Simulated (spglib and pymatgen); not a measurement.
Input:

```
TbZnSn
1.0
    4.46089     0.00000     0.00000
   -2.23044     3.86324     0.00000
    0.00000     0.00000    16.12884
Tb Zn Sn
4 4 4
Direct
  0.00000   0.00000   0.75000
  0.00000   0.00000   0.25000
  0.00000   0.00000   0.50000
  0.00000   0.00000   0.00000
  0.66667   0.33333   0.83880
  0.33333   0.66667   0.16120
  0.33333   0.66667   0.33880
  0.66667   0.33333   0.66120
  0.66667   0.33333   0.11441
  0.33333   0.66667   0.88559
  0.33333   0.66667   0.61441
  0.66667   0.33333   0.38559
```

Question: Reduce this cell to its standard setting and name the space group.

Answer: Hexagonal, point group 6/mmm, Pearson symbol hP12; the primitive cell holds 12 atoms. Sites, in one of the equivalent choices of origin:

Space group P6₃/mmc (No. 194); a = b = 4.461 Å, c = 16.129 Å, α = β = 90.00°, γ = 120.00°

```tsv
atom	site	symmetry	x	y	z
Tb	2b	-6m2	0.0000	0.0000	0.2500
Tb	2a	-3m.	0.0000	0.0000	0.0000
Zn	4f	3m.	0.3333	0.6667	0.1612
Sn	4f	3m.	0.6667	0.3333	0.1144
```

Coordinates from mp-13163 of the Materials Project (computed, not measured). By spglib and pymatgen, symprec 0.01 Å.
